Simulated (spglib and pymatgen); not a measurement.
Given:

```xyz
3
Lattice="4.1721 0.0000 0.0000 -2.0861 3.6132 0.0000 0.0000 0.0000 2.6425" Properties=species:S:1:pos:R:3 pbc="T T T"
Li     0.0000     2.4088     1.3213
Li     2.0861     1.2044     1.3213
Pt     0.0000     0.0000     0.0000
```

What is the symmetry of this crystal? Give space group, standard cell and sites.

Hexagonal, point group 6/mmm, Pearson symbol hP3; the primitive cell holds 3 atoms. Sites, in one of the equivalent choices of origin:

Space group P6/mmm (No. 191); a = 4.172 Å, b = 4.172 Å, c = 2.643 Å, α = 90.00°, β = 90.00°, γ = 120.00°

```tsv
atom	site	symmetry	x	y	z
Li	2d	-6m2	0.3333	0.6667	0.5000
Pt	1a	6/mmm	0.0000	0.0000	0.0000
```

The structure is the DFT-relaxed one (GGA, GGA+U or r2SCAN) of Materials Project entry mp-2170. Worked out with spglib and pymatgen to 0.01 Å.
